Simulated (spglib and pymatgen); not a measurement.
An unreduced description of a crystal follows.

```xyz
6
Lattice="-5.3396 -2.7067 4.7966 5.3396 -2.7067 -4.7966 2.7060 -2.7067 0.0000" Properties=species:S:1:pos:R:3 pbc="T T T"
O      1.9176    -1.8726    -1.6487
O      0.6009    -3.1851     0.7496
O      0.5976    -5.8918     1.5444
O      1.9143    -4.5793    -0.8539
Ti    -0.7538    -1.8029     1.1470
Ti     3.2690    -5.9615    -1.2513
```

**Question.** What is the symmetry of this crystal? Give space group, standard cell and sites.

**Answer.** Monoclinic, point group 2/m, Pearson symbol mS12; the primitive cell holds 6 atoms. Sites, in one of the equivalent choices of origin:

Space group C2/c (No. 15); a = 5.4121 Å, b = 5.4133 Å, c = 5.4720 Å, α = 90.00°, β = 118.77°, γ = 90.00°

```tsv
atom	site	symmetry	x	y	z
Ti	4e	2	0.0000	0.1341	0.7500
O	8f	1	0.2100	0.1212	0.1671
```

The structure is the DFT-relaxed one (GGA, GGA+U or r2SCAN) of Materials Project entry mp-34688. (spglib and pymatgen; tolerance 0.01 Å.)
